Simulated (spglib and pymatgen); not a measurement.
**Sr₃Mn₂O₇ in I4/mmm**

Space group I4/mmm (No. 139); a = b = 3.8801 Å, c = 20.2785 Å, α = β = γ = 90.00°

```csv
atom,site,symmetry,x,y,z
Sr,2b,4/mmm,0.0000,0.0000,0.5000
Sr,4e,4mm,0.0000,0.0000,0.3170
Mn,4e,4mm,0.0000,0.0000,0.0973
O,8g,2mm.,0.0000,0.5000,0.0958
O,4e,4mm,0.0000,0.0000,0.1926
O,2a,4/mmm,0.0000,0.0000,0.0000
```

In the conventional cell, repeated periodically, the O atom at (0.0000, 0.0000, 0.0000) of the first cell is replaced by Sc; no atom relaxes.

Problem. What space group results, and how do the sites split?

Solution. Tetragonal, point group 4/mmm (order 16, from 16), Pearson symbol tP24. Geometry alone; nothing is said of energy. Sites in one of the equivalent settings:

Space group P4/mmm (No. 123); a = b = 3.8801 Å, c = 20.2785 Å, α = β = γ = 90.00°

| atom | site | symmetry | x | y | z |
|---|---|---|---|---|---|
| Sr | 1c | 4/mmm | 0.5000 | 0.5000 | 0.0000 |
| Sr | 2g | 4mm | 0.0000 | 0.0000 | 0.3170 |
| Sr | 2h | 4mm | 0.5000 | 0.5000 | 0.1830 |
| Mn | 2g | 4mm | 0.0000 | 0.0000 | 0.0973 |
| Mn | 2h | 4mm | 0.5000 | 0.5000 | 0.4027 |
| O | 4i | 2mm. | 0.0000 | 0.5000 | 0.4042 |
| O | 4i | 2mm. | 0.0000 | 0.5000 | 0.0958 |
| O | 2h | 4mm | 0.5000 | 0.5000 | 0.3074 |
| O | 2g | 4mm | 0.0000 | 0.0000 | 0.1926 |
| Sc | 1a | 4/mmm | 0.0000 | 0.0000 | 0.0000 |
| Sr | 1b | 4/mmm | 0.0000 | 0.0000 | 0.5000 |
| O | 1d | 4/mmm | 0.5000 | 0.5000 | 0.5000 |

Coordinates from mp-19070 of the Materials Project (computed, not measured). Analysis: spglib and pymatgen, 0.01 Å.
